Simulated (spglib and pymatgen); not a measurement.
Space group Pnma (No. 62); a = 7.1570 Å, b = 14.7215 Å, c = 7.7125 Å, α = β = γ = 90.00°

```csv
atom,site,symmetry,x,y,z
Li,4c,.m.,0.1631,0.2500,0.5276
Y,8d,1,0.3289,0.1277,0.1779
Y,8d,1,0.0182,0.5987,0.1869
Ge,4c,.m.,0.0187,0.2500,0.0855
Ge,4c,.m.,0.2198,0.7500,0.3661
Ge,8d,1,0.1649,0.0358,0.4665
```

Q: Do the factor-group analysis of the Γ-point phonons.

A: Point group mmm, 36 atoms in the primitive cell, 108 modes. Γ = 15Ag + 12B1g + 15B2g + 12B3g + 12Au + 15B1u + 12B2u + 15B3u. Acoustic: B1u + B2u + B3u. IR active: 14B1u + 11B2u + 14B3u. Raman active: 15Ag + 12B1g + 15B2g + 12B3g. Silent: 12Au. (Labels as in phonopy's character tables, standard setting.)

Structure: Materials Project mp-1210940, relaxed with DFT. By spglib and pymatgen, symprec 0.01 Å.
